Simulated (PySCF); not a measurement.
Gas-phase reaction: 2 AlClF2 + F2 = 2 AlF3 + Cl2

Energies from PySCF, thermal terms from the rigid-rotor harmonic-oscillator model, ideal gas at 1 bar. 'Table' is the NASA 1993 thermochemical table (part measured, part estimated). † marks an energy on the PBE0/def2-TZVP geometry and frequencies. All species are closed-shell singlets. The table's entry may be an old estimate for AlClF2, AlF3 (not checked at source).

BLYP/def2-TZVP† gives ΔH°(298 K) = -393.4 kJ.

**Question.** What does HF/def2-TZVP† give, and where does the table lie?

**Answer.** HF/def2-TZVP†: -427.8 kJ. Table: -420.3 kJ.
